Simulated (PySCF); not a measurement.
Gas-phase reaction: 2 GeHCl + 2 N + 2 Cl2 → 2 GeCl3 + N2H2

Method: PySCF energies (xtb for GFN2) plus ideal-gas RRHO corrections (1 bar). † marks an energy on the PBE0/def2-TZVP geometry and frequencies; other levels use their own. Open shells (unrestricted): N (multiplicity 4), GeCl3 (multiplicity 2); the rest are closed-shell singlets. GFN2 has no spin-polarisation term. B3LYP is the form with VWN-RPA correlation. Ge: all electrons, no relativistic terms. GeHCl, GeCl3: computed as isolated molecules; such fragments, hydroxides, amides, oligomers or adducts are transient or little studied in the gas. The harmonic model lacks anharmonicity and excited electronic states, which grow with temperature; levels with a mode under 35 cm⁻¹ are left out.

| level | ΔE electronic, kJ | ΔH°(298 K), kJ | ΔS°(298 K), J/K | ΔG°(1400 K), kJ |
|---|---|---|---|---|
| B3LYP/def2-TZVP† | -1357 | -1313 | -391 | -760 |
| BLYP/def2-TZVP† | -1368 | -1324 | -391 | -771 |
| GFN2-xTB | -1912 | -1867 | -371 | -1342 |
| M06-2X/def2-TZVP† | -1429 | -1385 | -391 | -833 |
| PBE/def2-SVP | -1500 | -1458 | -387 | -911 |
| PBE0/def2-QZVP† | -1405 | -1361 | -391 | -808 |
| PBE0/def2-TZVP | -1407 | -1363 | -391 | -811 |
| LDA/def2-TZVP† | -1628 | -1583 | -391 | -1031 |
| ωB97M-V/def2-TZVP† | -1390 | -1346 | -391 | -794 |
| ωB97X-V/def2-TZVP† | -1410 | -1366 | -391 | -813 |
ΔH° is lowest at GFN2-xTB and highest at B3LYP/def2-TZVP†. No reference value is set beside these.
